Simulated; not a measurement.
Output of an unnamed-code run (abridged):

```
WARN basis.ecutwfc = 420 eV, the default
WARN dft: RAYON_NUM_THREADS=1 ignored (pool sized by the plan → 1); use --threads N
Pseudopotentials: kind: paw
Pseudopotential: O, paw, valence charge 6
Pseudopotential: Sr, paw, valence charge 10
Crystal: 8 atoms, lattice volume = 304.133 Å³
Basis set: ecut = 420 eV, 5875 PW (Γ), exchange–correlation on 48×72×320 points (8 copies of the dense FFT grid, shifted against one another)
Bands: 40, of which v1, the nominal top of the filled ones, is band 32 counted from 1 (31 counted from 0)
Symmetry: 16 space group operations
Space group: P4/nmm (ITA 129), of the structure as read, at distance tolerance 6.7e-5 Å
k-points: 21 of 100
Initial density: superposition of atomic densities (neutral atoms: chi_scale 0, normalization atom)
Initial wavefunctions: pseudopotential atomic-orbital guess
Eigensolver: davidson
Functional: x = pbe(κ = 0.804, μ = 0.2195149727645171), c = pbe(β = 0.06672455060314922)
SCF iter   1: F=—  HF=-16468.630313 eV  |F-HF|=—  |Δ(HF+E_count)|=         —  Δρ=9.94e-2  dr2=3.97e1  ethr=3.10e-3  ⟨swp⟩=17.5  Hψ=6773  notcnv=0
all-band conjugate gradients solve this SCF's bands
preconditioner: auto → Resta (q_TF=auto, 2.104 Å⁻¹)
SCF iter   2: F=—  HF=-16459.918575 eV  |F-HF|=—  |Δ(HF+E_count)|=    8.71e0  S|Δr|=    0.00e0  Δρ=7.37e-2  dr2=1.01e1  ethr=3.10e-3  ⟨swp⟩=5.2  Hψ=2386  notcnv=0  defer=66
SCF iter   3: F=—  HF=-16457.981824 eV  |F-HF|=—  |Δ(HF+E_count)|=    1.94e0  S|Δr|=    0.00e0  Δρ=1.57e-2  dr2=1.21e0  ethr=3.10e-3  ⟨swp⟩=4.1  Hψ=1783  notcnv=0  defer=66
SCF iter   4: F=—  HF=-16457.838380 eV  |F-HF|=—  |Δ(HF+E_count)|=   1.43e-1  S|Δr|=    0.00e0  Δρ=1.28e-2  dr2=5.14e-1  ethr=1.89e-3  ⟨swp⟩=5.4  Hψ=1592  notcnv=0  defer=68
SCF iter   5: F=—  HF=-16457.750133 eV  |F-HF|=—  |Δ(HF+E_count)|=   8.82e-2  S|Δr|=    0.00e0  Δρ=4.35e-3  dr2=6.84e-2  ethr=8.03e-4  ⟨swp⟩=4.6  Hψ=1488  notcnv=0  defer=67
SCF iter   6: F=—  HF=-16457.735213 eV  |F-HF|=—  |Δ(HF+E_count)|=   1.49e-2  S|Δr|=    0.00e0  Δρ=8.71e-4  dr2=1.87e-3  ethr=1.07e-4  ⟨swp⟩=2.5  Hψ=1261  notcnv=0  defer=66
SCF iter   7: F=—  HF=-16457.736878 eV  |F-HF|=—  |Δ(HF+E_count)|=   1.67e-3  S|Δr|=    0.00e0  Δρ=5.41e-4  dr2=1.79e-3  ethr=2.92e-6  ⟨swp⟩=2.0  Hψ=1381  notcnv=0  defer=66
SCF iter   8: F=—  HF=-16457.736516 eV  |F-HF|=—  |Δ(HF+E_count)|=   3.62e-4  S|Δr|=    0.00e0  Δρ=7.45e-5  dr2=4.38e-5  ethr=2.80e-6  ⟨swp⟩=2.0  Hψ=1015  notcnv=0  defer=66
SCF iter   9: F=—  HF=-16457.736702 eV  |F-HF|=—  |Δ(HF+E_count)|=   1.85e-4  S|Δr|=    0.00e0  Δρ=3.90e-5  dr2=7.41e-6  ethr=6.84e-8  ⟨swp⟩=2.1  Hψ=1319  notcnv=0  defer=66
SCF iter  10: F=—  HF=-16457.736703 eV  |F-HF|=—  |Δ(HF+E_count)|=   1.04e-6  S|Δr|=    0.00e0  Δρ=1.03e-5  dr2=6.61e-7  ethr=1.16e-8  ⟨swp⟩=2.0  Hψ=1033  notcnv=0  defer=66
SCF iter  11: F=-16457.736703 eV  HF=-16457.736703 eV  |F-HF|=6.55e-11  |Δ(HF+E_count)|=   6.89e-8  S|Δr|=    0.00e0  Δρ=1.41e-6  dr2=5.50e-9  ethr=1.56e-10  ⟨swp⟩=23.7  Hψ=7476  notcnv=0
SCF 1 converged in 11 iterations: F = -16457.736703 eV  dr2 = 5.50e-9
SCF converged after 11 iterations
Stability not checked (fill_not_monotonic)
Free energy (F): -16457.736703 eV
Harris-Foulkes:  -16457.736703 eV  (|F-HF|=6.55e-11)
Internal energy: -16457.736703 eV  (E = F + TS)
E sigma→0 (E₀):  -16457.736703 eV
Fermi energy:    2.981424 eV
Step filling:    the computed levels leave a gap of 2.5412 eV = 25.4 smearing widths
--- Per-component energies (eV) ---
  E_band       = -651.777115
  E_kinetic    = 1616.793162
  E_local      = -41333.501094  (includes V_loc(G=0)·N_el)
  E_nonlocal   = 1141.740123
  E_hartree    = 19631.215457
  E_xc         = -996.970765
  E_vxc        = -999.998935  (∫ρ·V_xc dr)
  E_paw        = -11409.393960  (= ΣΔE_a)
  E_vpaw       = -339.251078  (= ΣTr[D̂ρ^β])
  E_aug_tail   = 0.002991  (compensation charges beyond the density's cutoff)
  E_ewald      = 14892.377384
  E_smearing   = 0.000000  (= −TS)
  E_closure    = -0.000000  (closes the sum)
  Σ components = -16457.736703   (vs F -16457.736703, Δ=0.00e0)
--- Forces (eV/Å), atoms counted from 1 ---
  atom   1  O      0.00000000     0.00000000    -0.18056148
  atom   2  O      0.00000000     0.00000000     0.32336130
  atom   3  O      0.00000000     0.00000000    -0.32336130
  atom   4  O      0.00000000     0.00000000     0.18056148
  atom   5  Sr     0.00000000     0.00000000    -0.32599940
  atom   6  Sr     0.00000000     0.00000000    -0.11678322
  atom   7  Sr     0.00000000     0.00000000     0.11678322
  atom   8  Sr     0.00000000     0.00000000     0.32599940
  max |Σ_I F_I| component: 5.55e-17 eV/Å
--- Stress (GPa, compression-positive) ---
        1.357830       0.000000       0.000000
        0.000000       1.357830       0.000000
        0.000000       0.000000       0.415137
  P = ⅓ Tr σ = 1.0436 GPa (10.436 kbar)
  The stress holds the Pulay correction. Without it, at fixed plane waves, as pw.x and ABINIT print it: P = 0.9459 GPa
--- Band table (eV; the first three rows and the last of 21) ---
  k-point 0: bands = ["-31.1108", "-31.1086", "-30.8323", "-30.7373", "-14.3806", "-14.2916", "-13.8781", "-13.5556", "-13.1585", "-13.0263", "-12.9401", "-12.9401", "-12.9134", "-12.9134", "-12.7290", "-12.7290", "-12.5661", "-12.5661", "-12.3757", [...]
  k-point 1: bands = ["-31.1047", "-31.1028", "-30.8252", "-30.7345", "-14.4832", "-14.4109", "-13.9802", "-13.8208", "-13.3427", "-13.1332", "-12.9246", "-12.9008", "-12.8161", "-12.7180", "-12.7149", "-12.5886", "-12.5610", "-12.4057", "-12.2246", [...]
  k-point 2: bands = ["-31.0888", "-31.0876", "-30.8058", "-30.7280", "-14.7295", "-14.6829", "-14.2779", "-14.2369", "-13.4116", "-13.1994", "-12.8836", "-12.8671", "-12.8106", "-12.6880", "-12.6443", "-12.5493", "-12.2130", "-12.0428", "-11.9400", [...]
  k-point 20: bands = ["-30.9986", "-30.9986", "-30.6815", "-30.6815", "-14.2773", "-14.2773", "-13.6167", "-13.6167", "-13.5592", "-13.5592", "-13.4798", "-13.4798", "-13.2622", "-13.2622", "-13.0331", "-13.0331", "-12.9981", "-12.9981", [...]
```

The structure:

```
CELL_PARAMETERS angstrom
      3.57839     0.00000     0.00000
     -3.57839     3.57839     0.00000
      0.00000     0.00000    23.75140
ATOMIC_POSITIONS crystal
  O  0.00000 0.00000 0.44561
  O  0.00000 0.50000 0.33682
  O  0.00000 0.00000 0.66318
  O  0.00000 0.50000 0.55439
  Sr 0.00000 0.00000 0.33682
  Sr 0.00000 0.50000 0.44561
  Sr 0.00000 0.00000 0.55439
  Sr 0.00000 0.50000 0.66318
```

Task: Reconstruct the input of this run.

Result: Other spellings and defaults could give the same log, and not every line can be read from it. The input that was run (DFT, PBE, plane waves, PAW files):

Input for the unnamed code:
```yaml
crystal:
  lattice:
    - [3.578386, 0.000000, 0.000000]
    - [-3.578386, 3.578386, 0.000000]
    - [0.000000, 0.000000, 23.751400]
  atoms:
    - { symbol: O, position: [0.000000, 0.000000, 0.445607] }
    - { symbol: O, position: [1.000000, 0.500000, 0.336822] }
    - { symbol: O, position: [0.000000, 0.000000, 0.663178] }
    - { symbol: O, position: [1.000000, 0.500000, 0.554393] }
    - { symbol: Sr, position: [0.000000, 0.000000, 0.336822] }
    - { symbol: Sr, position: [1.000000, 0.500000, 0.445607] }
    - { symbol: Sr, position: [0.000000, 0.000000, 0.554393] }
    - { symbol: Sr, position: [1.000000, 0.500000, 0.663178] }
kpoints:
  mp_grid: { grid: [10, 10, 1] }
hamiltonian:
  xc: pbe
  pseudopotentials: { paw: { folder: ./paw }, kind: paw }
scf:
  occupations: { method: cold, width: 0.1 }
output:
  forces: true
  eigenvalues: true
  stress: true
```

The starting cell comes from a database of computed structures (which also holds hypothetical and non-ambient phases and stackings), without a prior relaxation at this level. The slab is cut from that crystal, and its faces are unrelaxed. Its lattice was rescaled in the plane by a random factor within 2.5 % of one. Spin polarisation is off, though cut faces can carry moments; a gap of a slab can lie between surface states.

The unnamed code is an electronic-structure program.
